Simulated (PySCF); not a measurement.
Highest harmonic wavenumber (cm⁻¹) of eight compounds of closed-shell metals: PBE-D3(BJ) beside B3LYP-D3(BJ), computed with PySCF for isolated molecules in the bases named; differences from unrounded values. The eight are the first of their class met in an unordered collection, after screening for sound electronic states; none was chosen by its value. Each level has its own optimised geometry.

| molecule | basis | B3LYP-D3(BJ) | PBE-D3(BJ) | difference |
|---|---|---|---|---|
| AlFH4O2SSi, SMILES [OH][Al]([OH])[S][SiH2]F | def2-SVP | 3941 | 3827 | -114 |
| CH5AlAsF, SMILES [F][Al]([CH3])[AsH2] | def2-SVP | 3121 | 3079 | -42 |
| Al(F)(Cl)(Et) (C2H5AlClF), SMILES [Cl][Al]([F])[CH2]C | def2-SVP | 3109 | 3059 | -49 |
| Ga(H)(F)(vinyl) (C2H4FGa), SMILES C=[CH][GaH][F] | def2-SVP | 3189 | 3125 | -64 |
| C2H8AlN, SMILES [CH3][Al]([CH3])[NH2] | def2-SVP | 3649 | 3585 | -64 |
| Zn(Br)(Me) (CH3BrZn), SMILES [CH3][Zn][Br] | def2-SVP | 3137 | 3089 | -48 |
| Ga(Cl)2(OH)(NH3) (Cl2GaH4NO), SMILES N.[Cl][Ga]([OH])[Cl] (of its parts, which are bonded in the computed structure), neutral, multiplicity 1 | def2-SVP | 3868 | 3758 | -110 |
| Al(H)3(OMe2) (C2H9AlO), SMILES COC.[AlH3] (of its parts, which are bonded in the computed structure), neutral, multiplicity 1 | def2-SVP | 3175 | 3106 | -68 |

PBE-D3(BJ) lies below B3LYP-D3(BJ) in 8 and above it in 0 of the eight; the mean signed difference is -70 and the largest -114 cm⁻¹.
